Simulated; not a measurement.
Species: C2H6N2O, SMILES `NCNC=O` (charge 0, multiplicity 1).

Question: Give a relaxed geometry from r2SCAN-D4/def2-TZVP.

Answer: Several could match; the one computed here: the end point of this relaxation, one of several conformers (outside a Z-matrix the atoms follow the SMILES, hydrogens last).
Cartesian coordinates (Å) in one orientation:
```xyz
11

N     -1.297     0.580     1.052
C     -0.740    -0.300     0.032
N      0.657    -0.551     0.312
C      1.667    -0.051    -0.446
O      1.534     0.547    -1.495
H     -2.310     0.575     0.999
H     -0.993     1.535     0.889
H     -1.293    -1.243     0.065
H     -0.771     0.088    -0.990
H      0.886    -0.912     1.226
H      2.660    -0.268    -0.003
```
